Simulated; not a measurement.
Output of an unnamed-code run (abridged):

```
WARN basis.ecutwfc = 500 eV, the default
WARN dft: RAYON_NUM_THREADS=1 ignored (pool sized by the plan → 1); use --threads N
Pseudopotentials: kind: paw
Pseudopotential: Tc, paw, valence charge 15
Pseudopotential: Mn, paw, valence charge 15
Crystal: 6 atoms, lattice volume = 107.170 Å³
Basis set: ecut = 500 eV, 2733 PW (Γ), exchange–correlation on 80×80×80 points (8 copies of the dense FFT grid, shifted against one another)
Bands: 59, of which v1, the nominal top of the filled ones, is band 45 counted from 1 (44 counted from 0)
Symmetry: 48 space group operations
Space group: Fd-3m (ITA 227), of the structure as read, at distance tolerance 4.7e-5 Å
Magnetic group: BNS 227.128 (UNI 1630), of the structure as read, at distance tolerance 4.7e-5 Å
k-points: 10 of 125
Initial density: superposition of atomic densities (chi_scale 0.1, normalization cell)
Starting moments: Σ|m| = 8 μB on 2 of 6 sites
Initial wavefunctions: pseudopotential atomic-orbital guess
Eigensolver: davidson
Functional: x = pbe(κ = 0.804, μ = 0.2195149727645171), c = pbe(β = 0.06672455060314922)
SCF iter   1: F=—  HF=-29387.888685 eV  |F-HF|=—  |Δ(HF+E_count)|=         —  Δρ=3.09e-2 (↑2.90e-2 ↓3.09e-2)  dr2=7.27e0  dr2_m=1.07e-1  M=7.007 μB ∫|m|=8.821 μB  β_m=0.30  ethr=3.10e-3  ⟨swp⟩=4.2  Hψ=3344  notcnv=0
Mixer restart at iter 1: flushing history
all-band conjugate gradients solve this SCF's bands
preconditioner: auto → Kerker (q_TF=auto, 2.650 Å⁻¹)
spin=Collinear: Kerker preconditioning applied to the charge; magnetization (m = ρ↑ − ρ↓) channel mixes plain (no charge-response kernel on spin).
SCF iter   2: F=—  HF=-29386.965084 eV  |F-HF|=—  |Δ(HF+E_count)|=   9.24e-1  Δρ=2.27e-2 (↑2.27e-2 ↓2.21e-2)  dr2=2.67e0  dr2_m=2.03e-1  M=7.240 μB ∫|m|=9.114 μB  β_m=0.46  ethr=3.10e-3  ⟨swp⟩=2.0  Hψ=1622  notcnv=0  defer=76
SCF iter   3: F=—  HF=-29386.546093 eV  |F-HF|=—  |Δ(HF+E_count)|=   4.19e-1  Δρ=1.19e-2 (↑1.19e-2 ↓9.04e-3)  dr2=6.18e-1  dr2_m=3.22e-2  M=7.013 μB ∫|m|=9.323 μB  β_m=0.55  ethr=2.97e-3  ⟨swp⟩=2.0  Hψ=1333  notcnv=0  defer=85
SCF iter   4: F=—  HF=-29386.564080 eV  |F-HF|=—  |Δ(HF+E_count)|=   1.80e-2  Δρ=6.70e-3 (↑3.61e-3 ↓6.70e-3)  dr2=5.16e-2  dr2_m=1.42e-2  M=6.668 μB ∫|m|=9.488 μB  β_m=0.78  ethr=6.86e-4  ⟨swp⟩=2.0  Hψ=1980  notcnv=0  defer=76
SCF iter   5: F=—  HF=-29386.602205 eV  |F-HF|=—  |Δ(HF+E_count)|=   3.81e-2  Δρ=2.99e-3 (↑1.39e-3 ↓2.99e-3)  dr2=2.25e-2  dr2_m=1.61e-3  M=6.447 μB ∫|m|=9.591 μB  β_m=0.73  ethr=5.73e-5  ⟨swp⟩=2.1  Hψ=1990  notcnv=0  defer=80
SCF iter   6: F=—  HF=-29386.601333 eV  |F-HF|=—  |Δ(HF+E_count)|=   8.72e-4  Δρ=9.78e-4 (↑8.72e-4 ↓9.78e-4)  dr2=2.02e-3  dr2_m=3.69e-4  M=6.413 μB ∫|m|=9.630 μB  β_m=0.87  ethr=2.50e-5  ⟨swp⟩=1.1  Hψ=1289  notcnv=0  defer=80
SCF iter   7: F=—  HF=-29386.601982 eV  |F-HF|=—  |Δ(HF+E_count)|=   6.50e-4  Δρ=4.69e-4 (↑4.69e-4 ↓3.64e-4)  dr2=1.55e-4  dr2_m=1.34e-4  M=6.371 μB ∫|m|=9.683 μB  β_m=0.93  ethr=2.24e-6  ⟨swp⟩=2.0  Hψ=1585  notcnv=0  defer=80
SCF iter   8: F=—  HF=-29386.602025 eV  |F-HF|=—  |Δ(HF+E_count)|=   4.33e-5  Δρ=1.12e-4 (↑1.12e-4 ↓1.10e-4)  dr2=1.72e-5  dr2_m=9.42e-6  M=6.350 μB ∫|m|=9.703 μB  β_m=0.97  ethr=1.72e-7  ⟨swp⟩=2.5  Hψ=1915  notcnv=0  defer=80
SCF iter   9: F=—  HF=-29386.524665 eV  |F-HF|=—  |Δ(HF+E_count)|=         —  Δρ=5.04e-4 (↑5.04e-4 ↓3.92e-4)  dr2=1.80e-4  dr2_m=1.66e-4  M=6.347 μB ∫|m|=9.730 μB  β_m=0.97  ethr=1.91e-8  ⟨swp⟩=2.5  Hψ=2125  notcnv=0  defer=80
Mixer restart at iter 9: flushing history
iteration 9: the input's own smearing fills from here on; a Gaussian of 0.2000036889080118 eV has filled iterations ahead of it
SCF iter  10: F=—  HF=-29386.524800 eV  |F-HF|=—  |Δ(HF+E_count)|=   1.35e-4  S|Δr|=    0.00e0  Δρ=4.14e-4 (↑1.55e-4 ↓4.14e-4)  dr2=3.44e-4  dr2_m=4.32e-5  M=6.339 μB ∫|m|=9.750 μB  β_m=0.98  ethr=1.91e-8  ⟨swp⟩=2.2  Hψ=2009  notcnv=0  defer=80
SCF iter  11: F=—  HF=-29386.524979 eV  |F-HF|=—  |Δ(HF+E_count)|=   1.80e-4  S|Δr|=    0.00e0  Δρ=6.78e-4 (↑6.78e-4 ↓5.60e-4)  dr2=2.04e-3  dr2_m=6.79e-6  M=6.333 μB ∫|m|=9.746 μB  β_m=0.67  ethr=1.91e-8  ⟨swp⟩=2.6  Hψ=2153  notcnv=0  defer=80  recentre
SCF iter  12: F=—  HF=-29386.524803 eV  |F-HF|=—  |Δ(HF+E_count)|=   1.76e-4  S|Δr|=    0.00e0  Δρ=1.13e-4 (↑9.14e-5 ↓1.13e-4)  dr2=2.70e-5  dr2_m=5.88e-6  M=6.331 μB ∫|m|=9.759 μB  β_m=0.69  ethr=1.91e-8  ⟨swp⟩=2.1  Hψ=2024  notcnv=0  defer=80
SCF iter  13: F=—  HF=-29386.524805 eV  |F-HF|=—  |Δ(HF+E_count)|=   1.64e-6  S|Δr|=    0.00e0  Δρ=4.49e-5 (↑3.92e-5 ↓4.49e-5)  dr2=2.34e-7  dr2_m=1.65e-6  M=6.327 μB ∫|m|=9.762 μB  β_m=0.85  ethr=1.91e-8  ⟨swp⟩=2.0  Hψ=1369  notcnv=0  defer=80
SCF iter  14: F=—  HF=-29386.524807 eV  |F-HF|=—  |Δ(HF+E_count)|=   2.17e-6  S|Δr|=    0.00e0  Δρ=1.99e-5 (↑1.99e-5 ↓8.72e-6)  dr2=4.65e-7  dr2_m=1.02e-7  M=6.322 μB ∫|m|=9.768 μB  β_m=0.87  ethr=1.11e-10  ⟨swp⟩=9.4  Hψ=5002  notcnv=0
SCF iter  15: F=-29386.524807 eV  HF=-29386.524807 eV  |F-HF|=4.75e-8  |Δ(HF+E_count)|=   7.64e-9  S|Δr|=    0.00e0  Δρ=4.50e-6 (↑4.50e-6 ↓3.64e-6)  dr2=5.72e-8  dr2_m=2.38e-9  M=6.321 μB ∫|m|=9.768 μB  ethr=1.11e-10  ⟨swp⟩=3.2  Hψ=4086  notcnv=0
SCF 1 converged in 15 iterations: F = -29386.524807 eV  dr2 = 5.72e-8
Stability not checked (fill_not_monotonic)
SCF converged after 15 iterations
Magnetization: 6.3214 μB (48.1607 up, 41.8393 down)
Absolute magnetization: 9.7681 μB (∫|ρ↑−ρ↓|, with the PAW one-centre terms)
Spin contamination: 1.7414 ħ² per cell (⟨S²⟩ above its minimum at these occupations)
Per-site moments (μB) at R_I (Å): [(-0.3281127108006382, 1.0996569339855642), (-0.32811271080063764, 1.0996569339855642), (-0.32811271080063814, 1.0996569339855642), (-0.32811271080063814, 1.0996569339855642), (3.961695157732936, [...]
Free energy (F): -29386.524807 eV
Harris-Foulkes:  -29386.524807 eV  (|F-HF|=4.75e-8)
Internal energy: -29386.517073 eV  (E = F + TS)
E sigma→0 (E₀):  -29386.522229 eV
Entropy (-TS):   -0.007734 eV (-1.289 meV/atom)
Fermi energy:    15.489658 eV
--- Per-component energies (eV) ---
  E_band       = -1075.389859
  E_kinetic    = 3071.408825
  E_local      = -9921.468032  (includes V_loc(G=0)·N_el)
  E_nonlocal   = 1640.752521
  E_hartree    = 3337.857018
  E_xc         = -1170.429390
  E_vxc        = -1450.535326  (∫ρ·V_xc dr)
  E_paw        = -15721.547622  (= ΣΔE_a)
  E_vpaw       = -1091.271730  (= ΣTr[D̂ρ^β])
  E_aug_tail   = -0.000113  (compensation charges beyond the density's cutoff)
  E_ewald      = -10623.090280
  E_smearing   = -0.007734  (= −TS)
  E_closure    = -0.000000  (closes the sum)
  Σ components = -29386.524807   (vs F -29386.524807, Δ=0.00e0)
--- Forces (eV/Å), atoms counted from 1 ---
  atom   1  Tc     0.00000000     0.00000000     0.00000000
   [... zero for the other atoms too ...]
  max |Σ_I F_I| component: 9.25e-18 eV/Å
--- Stress (GPa, compression-positive) ---
      -20.412208       0.000000      -0.000000
       -0.000000     -20.412208       0.000000
       -0.000000       0.000000     -20.412208
  P = ⅓ Tr σ = -20.4122 GPa (-204.122 kbar)
  The stress holds the Pulay correction. Without it, at fixed plane waves, as pw.x and ABINIT print it: P = -20.4324 GPa
--- Band table (eV; the first three rows and the last of 20) ---
  k-point 0 ↑: bands = ["-65.8085", "-65.8063", "-51.4568", "-51.2656", "-51.2656", "-51.2656", "-34.5321", "-34.5321", "-34.5321", "-34.5223", "-34.5223", "-34.5223", "-24.3119", "-23.6651", "-23.6651", "-23.6651", "-23.4619", "-23.4619", [...]
  k-point 1 ↑: bands = ["-65.8084", "-65.8065", "-51.4437", "-51.2792", "-51.2656", "-51.2656", "-34.5325", "-34.5325", "-34.5319", "-34.5226", "-34.5220", "-34.5220", "-24.2385", "-23.6444", "-23.6330", "-23.6330", "-23.4419", "-23.4419", [...]
  k-point 2 ↑: bands = ["-65.8081", "-65.8068", "-51.4160", "-51.3076", "-51.2657", "-51.2657", "-34.5329", "-34.5329", "-34.5312", "-34.5231", "-34.5216", "-34.5216", "-24.1036", "-23.5871", "-23.5871", "-23.5454", "-23.3530", "-23.3530", [...]
  k-point 9 ↓: bands = ["-61.6224", "-61.6217", "-51.6216", "-51.5741", "-51.5022", "-51.5022", "-30.4260", "-30.4258", "-30.4201", "-30.4163", "-30.4105", "-30.4102", "-24.1277", "-23.9289", "-23.7782", "-23.7009", "-23.6911", "-23.6574", [...]
```

The structure:

```
CELL_PARAMETERS angstrom
      0.00000     3.77006     3.77006
      3.77006     0.00000     3.77006
      3.77006     3.77006     0.00000
ATOMIC_POSITIONS crystal
  Tc 0.12500 0.12500 0.12500
  Tc 0.62500 0.12500 0.12500
  Tc 0.12500 0.62500 0.12500
  Tc 0.12500 0.12500 0.62500
  Mn 0.75000 0.75000 0.75000
  Mn 0.50000 0.50000 0.50000
```
Moments meant for the start (each program seeds them in its own way; μB, in the order of the atoms Tc Tc Tc Tc Mn Mn): 0.0 0.0 0.0 0.0 4.0 4.0.

Q: Reconstruct the input of this run.

A: Other spellings and defaults could give the same log, and not every line can be read from it. The input that was run (DFT, PBE, plane waves, default PAW files):

Input for the unnamed code:
```yaml
# MnTc2
crystal:
  lattice:
    - [0.000000, 3.770060, 3.770060]
    - [3.770060, 0.000000, 3.770060]
    - [3.770060, 3.770060, 0.000000]
  atoms:
    - { symbol: Tc, position: [0.125000, 0.125000, 0.125000] }
    - { symbol: Tc, position: [0.625000, 0.125000, 0.125000] }
    - { symbol: Tc, position: [0.125000, 0.625000, 0.125000] }
    - { symbol: Tc, position: [0.125000, 0.125000, 0.625000] }
    - { symbol: Mn, position: [0.750000, 0.750000, 0.750000], spin: 4.0 }
    - { symbol: Mn, position: [0.500000, 0.500000, 0.500000], spin: 4.0 }
kpoints:
  mp_grid: { grid: [5, 5, 5] }
hamiltonian:
  xc: pbe
  pseudopotentials: { kind: paw }
magnetization:
  spin_polarized: true
scf:
  occupations: { method: cold, width: 0.0147 Ry }
output:
  forces: true
  eigenvalues: true
  stress: true
```

The starting cell was generated: these elements placed on a structure prototype, without a prior relaxation; it need not be a known phase or ordering of this composition. The magnetic order is the one reached from the typed start; others were not searched systematically. With a pressure of about -20 GPa the cell is away from its equilibrium volume at this level. The unnamed code's pressure includes its estimate of the finite-basis (Pulay) stress.

The unnamed code is an electronic-structure program.
